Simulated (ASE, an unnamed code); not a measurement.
# Localised basis functions on Ge(111) slab, H on both faces (72 atoms), part 2 of 2

Aim: test how closely localised support functions follow the reference on Ge(111) slab, H on both faces (72 atoms), and at what cost. A setting counts as converged where the r.m.s. difference of forces stays under 1 % of the r.m.s. force.

unnamed code; Kohn-Sham DFT, PBE, PAW (set soft_2), plane waves.

The cell: 54 Ge and 18 H. Beside vacuum, support functions can miss their usual error bounds without a warning. Sampling is at Γ alone, for a cell whose shortest periodic width is 10 Å.

So far: The structure; Plane-wave single point.

### 3. Distances and neighbours

Bonds and neighbours are counted at the geometry of the runs.

Normalised to the volume that the atoms fill. g(r), total and by pair (bins of 0.2 Å):

```
r (Å)  total  Ge-Ge  Ge-H    H-H
 1.40   0.11   0.00  0.29   0.00
 1.60   1.72   0.00  4.58   0.00
 1.80   0.00   0.00  0.00   0.00
 2.00   0.00   0.00  0.00   0.00
 2.20   0.00   0.00  0.00   0.00
 2.40   3.86   6.88  0.00   0.00
 2.60   0.07   0.13  0.00   0.00
 2.80   0.00   0.00  0.00   0.00
 3.00   0.00   0.00  0.00   0.00
 3.20   0.78   0.00  2.08   0.00
 3.40   0.41   0.00  1.09   0.00
 3.60   0.00   0.00  0.00   0.00
 3.80   0.00   0.00  0.00   0.00
 4.00   4.83   7.16  0.00  12.90
 4.20   1.07   0.00  2.87   0.00
 4.40   0.33   0.00  0.89   0.00
 4.60   1.68   2.98  0.00   0.00
 4.80   0.96   1.71  0.00   0.00
 5.00   0.00   0.00  0.00   0.00
 5.20   0.59   0.00  1.58   0.00
 5.40   0.34   0.00  0.92   0.00
 5.60   0.76   1.34  0.00   0.00
 5.80   0.05   0.09  0.00   0.00
 6.00   0.31   0.01  0.81   0.00
 6.20   1.56   2.70  0.12   0.00
 6.40   0.03   0.00  0.08   0.00
 6.60   0.85   0.00  2.27   0.00
 6.80   0.29   0.43  0.03   0.65
```

Bonds by pair of elements; cutoffs follow the first minimum of g(r), held within bounds set by covalent radii, and pairs that aren't listed don't count as bonded:

```
pair A-B  cutoff (Å)  bonds  mean length (Å)  spread (Å)  shortest (Å)  B about A  A about B
   Ge-Ge        2.88     99             2.45       0.026          2.39       3.67       3.67
    Ge-H        1.89     18             1.53       0.025          1.46      0.333          1
```

How many atoms have how many bonded neighbours:

```
element  mean   1   4
     Ge     4   0  54
      H     1  18   0
```

Bond angles, per cent of each kind in bins of 5°:

| angle (°) | Ge-Ge-Ge | Ge-Ge-H |
| --- | --- | --- |
| 105–110 | 73.3 | 64.8 |
| 110–115 | 26.7 | 35.2 |

Bond angles (no mean is given where the spread exceeds 20°):

| angle | count | mean (°) | spread (°) |
| --- | --- | --- | --- |
| Ge-Ge-Ge | 270 | 110 | 1 |
| Ge-Ge-H | 54 | 110 | 1.4 |

For some of the pairs, g(r) has its first main peak near 2.45 Å (Ge-Ge), 1.53 Å (Ge-H) and 4.00 Å (H-H). By these cutoffs all Ge atoms have 4 and all H atoms have 1 bonded neighbour. The Ge-Ge-Ge angle averages 110° with a spread of 1.0°.

The surroundings of Ge35, which bears the longest force, nearest first, numbered as they follow in the input and with coordinates relative to it.

```csv
atom,x,y,z,distance (Å),bonds,Löwdin charge (e),Fx,Fy,Fz (eV/Å)
Ge35,0.00,0.00,0.00,0.00,4,0.09,-0.29,-0.12,-1.96
H66,0.01,0.00,1.46,1.46,1,-0.02,0.03,0.02,1.61
Ge24,1.98,1.13,-0.86,2.44,4,0.02,0.16,0.12,0.65
Ge54,-2.02,1.16,-0.85,2.48,4,0.02,0.12,-0.01,0.27
Ge36,-0.02,-2.33,-0.84,2.48,4,0.02,0.24,0.46,0.25
Ge47,2.01,-3.44,-0.05,3.98,4,0.08,-0.07,-0.30,-0.37
Ge5,3.98,-0.03,0.00,3.98,4,0.09,0.14,0.30,-0.82
Ge23,2.00,3.46,-0.03,4.00,4,0.08,0.22,-0.10,-0.80
```

The column of bonds counts only the pairs Ge-Ge within 2.88 Å, Ge-H within 1.89 Å; other neighbours, such as metal atoms beside each other in a compound, aren't counted, and periodic images can show an atom twice.

### 4. Support functions medium

With localised support functions most steps grow linearly with size, though the diagonalisation grows faster unless the density matrix is cut; this run measures error and cost at this size.

This step: Kohn-Sham DFT, PBE, PAW (set soft_2), localised support functions (medium) (unnamed code).

Contents of input.yaml:

```yaml
crystal:
  lattice:
    - [12.00243, 0.0, 0.0]
    - [-6.00122, 10.39441, 0.0]
    - [0.0, 0.0, 22.40996]
  atoms:
    [... the 72 atom lines of step 2 ...]
kpoints:
  mp_grid: { grid: [1, 1, 1] }
hamiltonian:
  xc: pbe
scf:
  occupations: { method: fixed }
  eigensolver: { kind: { support_functions: { accuracy: medium } } }
  mixing: { beta: 0.2 }
  max_iter: 150
output:
  forces: true
  eigenvalues: true
```

On the command line:

```
dft run input.yaml --threads 8 --pin off --max-ram 15872MiB --backend cpu --events-out ev --progress --plain --runs-dir out
```

Numbers of over 12 decimals in the logs are rounded to 6 here.

The program printed:

```text
Warning: scf.eigensolver.kind.support_functions: disabling space-group detection — the functions' gradient is summed over unrotated k-points, so no spatial operation reduces the k-mesh or symmetrises the density; time reversal is kept, so that k and −k are solved as one point where they differ and the mesh holds both, and exact exchange and, on two spinor components, a DFT+U term hold to it where the run has them: [...]
settings of this run that can trade accuracy for cost: scf.eigensolver.kind.support_functions [...]
[...]
Crystal: 72 atoms, lattice volume = 2795.826 Å³
Basis set: ecut = 420 eV, 54585 PW (Γ), exchange–correlation on 162×162×300 points (8 copies of the dense FFT grid, shifted against one another)
Bands: 465, of which v1, the nominal top of the filled ones, is band 387 counted from 1 (386 counted from 0)
Symmetry: 1 space group operations
k-points: 1
[...]
SCF iter   1: F=—  HF=-232190.632225 eV  |F-HF|=—  |Δ(HF+E_count)|=         —  Δρ=2.84e-2  dr2=1.77e1  ethr=1.00e-1
[...]
SCF iter  14: F=-232199.224665 eV  HF=-232199.224664 eV  |F-HF|=1.09e-6  |Δ(HF+E_count)|=   2.67e-4  Δρ=5.06e-6  dr2=5.99e-7  ethr=2.29e-10
SCF 1 converged in 14 iterations: F = -232199.228686 eV  dr2 = 5.99e-7
[...]
SCF converged after 14 iterations
Stability not checked: this state was not tested for a lower state beside it, because the mixer in use, unlike msr1, does not test its closes by its own steps (another_mixer; see scf.mixing.algorithm and scf.lower_state_search)
Free energy (F): -232199.228686 eV
[...]
Internal energy: -232199.228686 eV  (E = F + TS)
E sigma→0 (E₀):  -232199.228686 eV
Fermi energy:    1.485774 eV
[...]
--- Forces (eV/Å), atoms counted from 1 ---
  atom   1  Ge     0.27779834     0.28721542     0.28357405
  atom   2  Ge    -0.16043675    -0.25960627     0.03560743
  atom   3  Ge     0.18714522     0.35561686    -0.12072808
  atom   4  Ge    -0.31776380    -0.03709697    -0.34338345
  atom   5  Ge     0.14016082     0.29762749    -0.81363073
  atom   6  Ge     0.09866206    -0.19298104     0.15002514
  atom   7  Ge    -0.12689327     0.42284607    -0.31487089
  atom   8  Ge     0.22363053    -0.66495639     0.77464846
  atom   9  Ge     0.35616643    -0.16881312    -0.13018268
  atom  10  Ge    -0.00794517     0.05494953     0.37916865
  atom  11  Ge    -0.53652011     0.16452077     0.40530243
  atom  12  Ge    -0.13313234    -0.18972820    -0.07685371
  atom  13  Ge     0.30064874    -0.05078704    -0.19337065
  atom  14  Ge     0.01942188    -0.24227024    -0.14553089
[...]
atom  71  H      0.06713294    -0.00527657    -0.29194921
  atom  72  H     -0.01863517     0.01596363     0.62929152
  max |Σ_I F_I| component: 2.33e-3 eV/Å
--- Band table (eV) ---
[...]
```

Wall time 77 s (8 threads of Arm Neoverse V2, shared host); peak memory 4.8 GiB.

The program notes that the band table was not solved further than the SCF left it and it switched symmetry off.

Keys that differ from the reference: support_functions.accuracy = "medium", scf.max_iter = 150 and scf.mixing.beta = 0.2.

Forces differ from the reference by 1.3 meV/Å r.m.s., 0.35 % of their size, within a tolerance of 1 %; the energy by -1.6 meV/atom. It took 77 s and 14 cycles; the reference's time can't be set against it, since the two runs asked for unlike analyses.

### 5. Cost against change

Differences are against the plane-wave reference (Kohn-Sham DFT, PBE, PAW (set soft_2), plane waves), whose r.m.s. force component is 0.359 eV/Å. Energies are set beside the reference only for runs with its functional, potentials and electron count. Times are for 8 threads of Arm Neoverse V2, shared host. The reference's time includes the DOS and grids, which some other runs skip.

```csv
run,"Δ force, r.m.s. (meV/Å)",share of r.m.s. force (%),Δ energy (meV/atom),Δ gap (eV),cycles,time,host memory (GiB)
reference,-,-,-,-,11,28 s,3.6
support functions medium,1.27,0.354,-1.63,0,14,77 s,4.8
```

### 6. What came out

| Item | Value |
| --- | --- |
| free energy per atom | -3224.9877 eV/atom |
| r.m.s. force component | 0.359 eV/Å |
| gap (highest filled to lowest empty level) | 0.5041 eV |
| potential in mid-vacuum, over the Fermi level | 4.153 eV |
| wall time of the 2 DFT runs | 1.8 min |

What this shows: Against plane waves at 420 eV, the forces differ by 1.3 meV/Å (0.35 %) with support functions medium. At 72 atoms the run with support functions medium takes roughly 2.7 times the time of plane waves (whose run also made extra analyses, so the like-for-like ratio is larger), in 14 SCF cycles against 11. Differences between support functions and plane waves include what basis error the plane-wave run still has.

The highest filled and lowest empty levels differ by 0.504 eV at Γ alone; the mesh holds the band edges only if they fold onto it, so the gap at this level can be narrower or closed, and states at the surface or the caps may set it. The potential stands 4.15 eV above the highest filled level over the upper face and 4.16 eV under the lower one, a reading of the ionisation potential at this level on the run's k-points. With the cutoffs above, all Ge atoms have 4 and all H atoms have 1 bonded neighbour.

What to keep in mind: The geometry was built by rule, was displaced at random and isn't relaxed at this level: its force components are 0.36 eV/Å r.m.s.

[Logs are printed without paths, hosts, clocks, repeated set-up lines and the standing remarks that a program may print on its own settings, such as how far it seeks lower states.]

[Hosts, paths, dates, database ids (printed as entryN), source tags and the programs' standing remarks are cut or masked in the printed files.]
